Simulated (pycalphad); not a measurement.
Source of the numbers: pycalphad with the COST 507 light-alloy database (1999); pressure 1 atm. The database dates from 1999; later assessments differ in places, in temperatures and in the compounds included.

Molar enthalpy of Li-1.08Al (at.%) in equilibrium (SER reference):

```json
[
 {"T (°C)": "327", "H (kJ/mol)": "11.28", "phases": "liquid"},
 {"T (°C)": "307", "H (kJ/mol)": "10.68", "phases": "liquid"},
 {"T (°C)": "287", "H (kJ/mol)": "10.09", "phases": "liquid"},
 {"T (°C)": "267", "H (kJ/mol)": "9.49", "phases": "liquid"},
 {"T (°C)": "247", "H (kJ/mol)": "8.90", "phases": "liquid"},
 {"T (°C)": "227", "H (kJ/mol)": "8.30", "phases": "liquid"},
 {"T (°C)": "207", "H (kJ/mol)": "7.70", "phases": "liquid"},
 {"T (°C)": "187", "H (kJ/mol)": "7.09", "phases": "liquid"},
 {"T (°C)": "177", "H (kJ/mol)": "6.79", "phases": "liquid"},
 {"T (°C)": "167", "H (kJ/mol)": "3.32", "phases": "bcc + AL4LI9"},
 {"T (°C)": "157", "H (kJ/mol)": "3.02", "phases": "bcc + AL4LI9"},
 {"T (°C)": "147", "H (kJ/mol)": "2.73", "phases": "bcc + AL4LI9"},
 {"T (°C)": "127", "H (kJ/mol)": "2.17", "phases": "bcc + AL4LI9"},
 {"T (°C)": "107", "H (kJ/mol)": "1.62", "phases": "bcc + AL4LI9"},
 {"T (°C)": "87", "H (kJ/mol)": "1.08", "phases": "bcc + AL4LI9"},
 {"T (°C)": "67", "H (kJ/mol)": "0.56", "phases": "bcc + AL4LI9"},
 {"T (°C)": "47", "H (kJ/mol)": "0.05", "phases": "bcc + AL4LI9"},
 {"T (°C)": "27", "H (kJ/mol)": "-0.45", "phases": "bcc + AL4LI9"}
]
```

Cooling from 177 °C to 167 °C, across the freezing range, releases 3.5 kJ/mol, or 485 J/g. The slope is 30 J/(mol K) in the liquid and 29 J/(mol K) just below the solidus, where it includes any heat of precipitation. Liquidus 175 °C, solidus 175 °C. Changes were sought between steps of 10 K, so a narrower field can be missed.

Database names, with the compositions (at.%) that they take in these runs: AL4LI9: Li 69 Al 31.
